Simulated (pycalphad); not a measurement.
Freezing of Ti-Fe alloys with rising Fe

CALPHAD calculation (pycalphad, COST 507 light-alloy database (1999)), 1 atm. The database dates from 1999; later assessments differ in places, in temperatures and in the compounds included. Amounts are mole fractions of atoms.

Scheil-Gulliver runs (no diffusion in the solid, steps of 4 K) beside full equilibrium.

```tsv
alloy	liquidus (K)	Scheil, half solid (K)	Scheil, 80 % solid (K)	Scheil, invariant end (K)	liquid left at that end	equilibrium solidus (K)
Ti-25.19Fe (wt.%)	…	…	at the invariant end	1349	…	…
Ti-37.12Fe (wt.%)	1446	at the invariant end	at the invariant end	1349	0.77	1349
Ti-90.95Fe (wt.%)	1645	1589	at the invariant end	1564	0.38	1564
```

Q: Fill in the missing entries.

A: 
- Ti-25.19Fe (wt.%), liquidus (K): 1470
- Ti-25.19Fe (wt.%), Scheil, half solid (K): 1375
- Ti-25.19Fe (wt.%), liquid left at that end: 0.39
- Ti-25.19Fe (wt.%), equilibrium solidus (K): 1354
